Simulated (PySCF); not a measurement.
Gas-phase reaction: 4 HBNH → 2 B + 2 H₂BNH₂ + N₂

Computed with PySCF and rigid-rotor harmonic-oscillator thermochemistry at 1 bar. † marks an energy on the PBE0/def2-TZVP geometry and frequencies; other levels use their own. MP2 freezes the core. 6-31G* has spherical d functions here. Open shells (unrestricted): B (multiplicity 2, electronic degeneracy 6); the rest are closed-shell singlets. Spin-orbit splitting is ignored; it lowers the true energy and changes the entropy of B. B3LYP is the form with VWN-RPA correlation. HBNH, H₂BNH₂: computed as isolated molecules; such fragments, hydroxides, amides, oligomers or adducts are transient or little studied in the gas. MP2 isn't extrapolated to the basis-set limit; its ΔH°(298 K) is 820.3 kJ in def2-SVP and 810.1 kJ in def2-TZVPP. The harmonic model lacks anharmonicity and excited electronic states, which grow with temperature; levels with a mode under 35 cm⁻¹ are left out.

ΔH° and ΔS° at 298 K: B3LYP/6-31G* 777 kJ, 117 J/K; HF/6-31G* 526 kJ, 126 J/K; HF/def2-TZVP† 540 kJ, 115 J/K; MP2/def2-TZVPP† 810 kJ, 115 J/K; PBE/def2-TZVP† 839 kJ, 115 J/K.

### Question
With the heat capacities included, give log10 K (1 bar) at 500, 600, 1200, 1600, 2500 K from B3LYP/6-31G*, HF/6-31G*, HF/def2-TZVP†, MP2/def2-TZVPP†, PBE/def2-TZVP†.

### Answer
| T (K) | B3LYP/6-31G* | HF/6-31G* | HF/def2-TZVP† | MP2/def2-TZVPP† | PBE/def2-TZVP† |
|---|---|---|---|---|---|
| 500 | -75.2 | -48.5 | -50.5 | -78.7 | -81.7 |
| 600 | -61.7 | -39.4 | -41.2 | -64.7 | -67.2 |
| 1200 | -28.3 | -16.8 | -18.1 | -29.9 | -31.1 |
| 1600 | -20.0 | -11.2 | -12.4 | -21.2 | -22.1 |
| 2500 | -11.0 | -5.1 | -6.2 | -11.8 | -12.4 |
